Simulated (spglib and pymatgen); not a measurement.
SmTiGe in P4/nmm

```cif
data_Ge2Sm2Ti2
_chemical_formula_sum 'Sm2 Ti2 Ge2'
_space_group_name_H-M_alt 'P4/nmm :1'
_space_group_IT_number 129
_space_group_name_Hall 'P 4ab 2ab -1ab'
_cell_length_a 4.08122
_cell_length_b 4.08122
_cell_length_c 7.92794
_cell_angle_alpha 90.000
_cell_angle_beta 90.000
_cell_angle_gamma 90.000
loop_
_space_group_symop_operation_xyz
  'x, y, z'
  '-y+1/2, x+1/2, z'
  '-x, -y, z'
  'y+1/2, -x+1/2, z'
  'x+1/2, -y+1/2, -z'
  '-y, -x, -z'
  '-x+1/2, y+1/2, -z'
  'y, x, -z'
  '-x+1/2, -y+1/2, -z'
  'y, -x, -z'
  'x+1/2, y+1/2, -z'
  '-y, x, -z'
  '-x, y, z'
  'y+1/2, x+1/2, z'
  'x, -y, z'
  '-y+1/2, -x+1/2, z'
loop_
_atom_site_label
_atom_site_type_symbol
_atom_site_symmetry_multiplicity
_atom_site_Wyckoff_symbol
_atom_site_fract_x
_atom_site_fract_y
_atom_site_fract_z
_atom_site_occupancy
Sm1 Sm 2 c 0.00000 0.50000 0.34812 1
Ti1 Ti 2 a 0.00000 0.00000 0.00000 1
Ge1 Ge 2 c 0.50000 0.00000 0.23225 1
```

Do the factor-group analysis of the Γ-point phonons.

Point group 4/mmm, 6 atoms in the primitive cell, 18 modes. Γ = 2A1g + B1g + 3Eg + 3A2u + 3Eu. Acoustic: A2u + Eu. IR active: 2A2u + 2Eu. Raman active: 2A1g + B1g + 3Eg. Silent: none. (Labels as in phonopy's character tables, standard setting.)

Structure: Materials Project mp-5919, relaxed with DFT. Worked out with spglib and pymatgen to 0.01 Å.
